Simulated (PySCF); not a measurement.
Gas-phase reaction: c-Si3H6 + Si(NH2)4 = 3 H2SiNH + H3SiNH2

Energies from PySCF (xtb for GFN2), thermal terms from the rigid-rotor harmonic-oscillator model, ideal gas at 1 bar. † marks an energy on the PBE0/def2-TZVP geometry and frequencies; other levels use their own. MP2 and CCSD(T) freeze the core. 6-31G* has spherical d functions here. All species are closed-shell singlets. B3LYP is the form with VWN-RPA correlation. c-Si3H6, Si(NH2)4, H2SiNH, H3SiNH2: computed as isolated molecules; such fragments, hydroxides, amides, oligomers or adducts are transient or little studied in the gas. MP2 isn't extrapolated to the basis-set limit. CCSD(T) isn't extrapolated to the basis-set limit. Warning, large T1 diagnostic: H2SiNH (CCSD(T)/def2-SVP†).

```tsv
level	ΔH°(298 K), kJ
B3LYP/6-31G*	514
CCSD(T)/def2-SVP†	522
GFN2-xTB	-124
HF/6-31G*	[?]
M06-2X/def2-TZVP†	[?]
MP2/def2-SVP†	530
PBE/def2-TZVP†	[?]
r2SCAN/def2-TZVP†	[?]
ωB97X-V/def2-TZVP†	595
```

Question: Complete the blanks.

Answer: 
- HF/6-31G*, ΔH°(298 K), kJ: 576
- M06-2X/def2-TZVP†, ΔH°(298 K), kJ: 586
- PBE/def2-TZVP†, ΔH°(298 K), kJ: 548
- r2SCAN/def2-TZVP†, ΔH°(298 K), kJ: 581
